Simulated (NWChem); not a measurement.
System: C$_{5}$H$_{2}$F$_{2}$; SMILES C#CC(F)(F)C#C

```xyz
9

C      2.2114     0.0000    -1.1587
C      1.2178     0.0000    -0.4718
C      0.0000     0.0000     0.3538
F      0.0000    -1.0869     1.1614
F      0.0000     1.0869     1.1614
C     -1.2178     0.0000    -0.4718
C     -2.2114     0.0000    -1.1587
H      3.0976     0.0000    -1.7679
H     -3.0976     0.0000    -1.7679
```
Atoms are numbered in this order, from 1.

Results from NWChem. Pople sets run with spherical d functions. Geometry: optimised at PBE0/def2-SVP. Atomic charges in e: unrestrained fits to the electrostatic potential beside Mulliken populations; buried atoms are poorly determined by the fit.

For level Hartree-Fock/6-31G*:

```yaml
Mulliken C2: -0.04
ESP C3: 1.19
Mulliken C3: 1.10
Mulliken F4: -0.44
Mulliken F5: -0.44
```

Question: How do the values read with level B3LYP/def2-SVP instead?

Answer: The Mulliken C2 comes out as 0.29. The ESP C3 is 1.08, the Mulliken C3 comes out as 0.49 and the Mulliken F4 is -0.18. The Mulliken F5 is -0.18.
